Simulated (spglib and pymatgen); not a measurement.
```
CELL_PARAMETERS angstrom
      6.05429     0.00000     0.00000
      0.00000     7.83733     0.00000
     -0.87947     0.00000    14.19670
ATOMIC_POSITIONS crystal
  Ti 0.00000 0.00000 0.00000
  Ti 0.00000 0.50000 0.50000
  Al 0.37826 0.74940 0.91090
  Al 0.62174 0.25060 0.08910
  Al 0.62174 0.24940 0.58910
  Al 0.37826 0.75060 0.41090
  Cl 0.70749 0.02765 0.66623
  Cl 0.29251 0.97235 0.33377
  Cl 0.29251 0.52765 0.83377
  Cl 0.70749 0.47235 0.16623
  Cl 0.74674 0.24656 0.94769
  Cl 0.25326 0.75344 0.05231
  Cl 0.25326 0.74656 0.55231
  Cl 0.74674 0.25344 0.44769
  Cl 0.22414 0.51732 0.35343
  Cl 0.77586 0.48268 0.64657
  Cl 0.77586 0.01732 0.14657
  Cl 0.22414 0.98268 0.85343
  Cl 0.25948 0.27422 0.57992
  Cl 0.74052 0.72578 0.42008
  Cl 0.74052 0.77422 0.92008
  Cl 0.25948 0.22578 0.07992
```

**Question.** Give the reciprocal lattice vectors (with 2π) and the volume of the Brillouin zone.

**Answer.** rows in 1/Å:
```
1.0378  0.0000  0.0643
0.0000  0.8017  0.0000
0.0000  0.0000  0.4426
```

Zone volume 0.3682 Å⁻³.

**Question.** Reduce the Γ-centred 4×4×2 Monkhorst–Pack mesh by symmetry and time reversal: how many points are left?

**Answer.** 18 of 32.

Coordinates from mp-570951 of the Materials Project (computed, not measured). Analysis: spglib and pymatgen, 0.01 Å.
